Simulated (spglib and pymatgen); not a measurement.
Space group R-3m, hexagonal axes (No. 166); a = b = 5.2314 Å, c = 12.7277 Å, α = β = 90.00°, γ = 120.00°

```
atom  site  symmetry       x       y       z
----  ----  --------  ------  ------  ------
Tb      6c        3m  0.0000  0.0000  0.3773
Al      3a       -3m  0.0000  0.0000  0.0000
Fe      9d      .2/m  0.5000  0.5000  0.5000
```

In the conventional cell, repeated periodically, the Al atom at (0.0000, 0.0000, 0.0000) of the first cell is replaced by Sc; no atom relaxes.

**Question.** What space group results, and how do the sites split?

**Answer.** Trigonal, point group -3m (order 12, from 12), Pearson symbol hP18. Sites in one of the equivalent settings:

Space group P-3m1 (No. 164); a = 5.2314 Å, b = 5.2314 Å, c = 12.7277 Å, α = 90.00°, β = 90.00°, γ = 120.00°

```tsv
atom	site	symmetry	x	y	z
Tb	2d	3m.	0.3333	0.6667	0.2894
Tb	2d	3m.	0.3333	0.6667	0.0439
Sc	1a	-3m.	0.0000	0.0000	0.0000
Fe	6i	.m.	0.3333	0.1667	0.1667
Tb	2c	3m.	0.0000	0.0000	0.3773
Al	2d	3m.	0.6667	0.3333	0.3333
Fe	3f	.2/m.	0.5000	0.5000	0.5000
```

The structure is the DFT-relaxed one (GGA, GGA+U or r2SCAN) of Materials Project entry mp-1217696. By spglib and pymatgen, symprec 0.01 Å.
